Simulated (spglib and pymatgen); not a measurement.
A powder of BaEuO2 is trigonal.

Simulated powder pattern, Cu Kα, λ = 1.54184 Å (kinematic, ideal powder, no thermal factors, no anomalous dispersion; the 18 strongest lines at most, above 1 %, up to 2θ = 90°):

```json
[
 {"2θ (°)": "14.15", "I/Imax (%)": "1.8"},
 {"2θ (°)": "28.52", "I/Imax (%)": "32"},
 {"2θ (°)": "29.08", "I/Imax (%)": "90"},
 {"2θ (°)": "33.54", "I/Imax (%)": "100"},
 {"2θ (°)": "47.81", "I/Imax (%)": "35"},
 {"2θ (°)": "48.52", "I/Imax (%)": "35"},
 {"2θ (°)": "56.61", "I/Imax (%)": "15"},
 {"2θ (°)": "57.25", "I/Imax (%)": "29"},
 {"2θ (°)": "57.57", "I/Imax (%)": "14"},
 {"2θ (°)": "59.04", "I/Imax (%)": "5.9"},
 {"2θ (°)": "60.27", "I/Imax (%)": "17"},
 {"2θ (°)": "70.49", "I/Imax (%)": "11"},
 {"2θ (°)": "76.90", "I/Imax (%)": "6.5"},
 {"2θ (°)": "77.72", "I/Imax (%)": "6.2"},
 {"2θ (°)": "78.54", "I/Imax (%)": "12"},
 {"2θ (°)": "79.82", "I/Imax (%)": "15"},
 {"2θ (°)": "80.90", "I/Imax (%)": "15"},
 {"2θ (°)": "88.61", "I/Imax (%)": "5.7"}
]
```

### Question
Index the lines and give the lattice centring and cell parameters.

### Answer
Centring R, a = b = 3.752 Å, c = 18.775 Å, α = β = 90.00°, γ = 120.00°. Lines: 14.15° (0003), 28.52° (0006), 29.08° (0 1 -1 2), 33.54° (1 0 -1 4), 47.81° (0 1 -1 8), 48.52° (1 1 -2 0), 56.61° (1 0 -1 10), 57.25° (1 1 -2 6), 57.57° (2 0 -2 2), 59.04° (0 0 0 12), 60.27° (0 2 -2 4), 70.49° (2 0 -2 8), 76.90° (0 1 -1 14), 77.72° (0 2 -2 10), 78.54° (1 2 -3 2), 79.82° (1 1 -2 12), 80.90° (2 1 -3 4), 88.61° (1 0 -1 16). The structure behind the pattern has space group R-3m, hexagonal axes (No. 166); the lines alone need not fix it.

The structure is the DFT-relaxed one (GGA, GGA+U or r2SCAN) of Materials Project entry mp-754392. (spglib and pymatgen; tolerance 0.01 Å.)
